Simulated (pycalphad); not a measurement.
All values are pycalphad results on the COST 507 light-alloy database (1999) (1 atm), not direct measurements. These are 1990s assessments: newer ones move some temperatures and phases. Diffusion is slow at the low end, where real alloys seldom reach equilibrium.

## Mg-3.926Al-9Cu (wt.%): equilibrium cooling sequence

```csv
T (K),phases above,phases below
874.3,liquid,hcp + liquid
801.2,hcp + liquid,hcp + LAVES_C15 + liquid
800.6,hcp + LAVES_C15 + liquid,hcp + LAVES_C15
672.0,hcp + LAVES_C15,hcp + LAVES_C15 + LAVES_C36
612.8,hcp + LAVES_C15 + LAVES_C36,hcp + LAVES_C36
```

Changes were sought between steps of 20 K, so a narrower field can be missed.

Database names, with the compositions (at.%) that they take in these runs: LAVES_C15: Cu 38 Mg 33 Al 27-29; LAVES_C36: Cu 33-35 Al 32-34 Mg 33.
